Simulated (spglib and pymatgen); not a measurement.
# Eu₂GeS₄: a form to analyse

```
CELL_PARAMETERS angstrom
      6.68101     0.00000     0.00000
      0.00000     6.64855     0.00000
     -2.48419     0.00000     7.69024
ATOMIC_POSITIONS crystal
  Eu 0.72329 0.25000 0.05538
  Eu 0.27671 0.75000 0.94462
  Eu 0.76109 0.25000 0.56499
  Eu 0.23891 0.75000 0.43501
  Ge 0.26907 0.25000 0.19713
  Ge 0.73093 0.75000 0.80287
  S  0.09029 0.25000 0.91764
  S  0.90971 0.75000 0.08236
  S  0.07856 0.25000 0.37793
  S  0.92144 0.75000 0.62207
  S  0.49281 0.50445 0.25699
  S  0.50719 0.49555 0.74301
  S  0.50719 0.00445 0.74301
  S  0.49281 0.99555 0.25699
```

### Question
Convert this structure to an XYZ file.

### Answer

```xyz
14
Lattice="6.6810 0.0000 0.0000 0.0000 6.6486 0.0000 -2.4842 0.0000 7.6902" Properties=species:S:1:pos:R:3 pbc="T T T"
Eu     4.6947     1.6621     0.4259
Eu    -0.4979     4.9864     7.2644
Eu     3.6813     1.6621     4.3449
Eu     0.5155     4.9864     3.3453
Ge     1.3080     1.6621     1.5160
Ge     2.8889     4.9864     6.1743
S     -1.6764     1.6621     7.0569
S      5.8732     4.9864     0.6334
S     -0.4140     1.6621     2.9064
S      4.6108     4.9864     4.7839
S      2.6541     3.3539     1.9763
S      1.5428     3.2947     5.7139
S      1.5428     0.0296     5.7139
S      2.6541     6.6190     1.9763
```

Coordinates from mp-1104543 of the Materials Project (computed, not measured). Worked out with spglib and pymatgen to 0.01 Å.
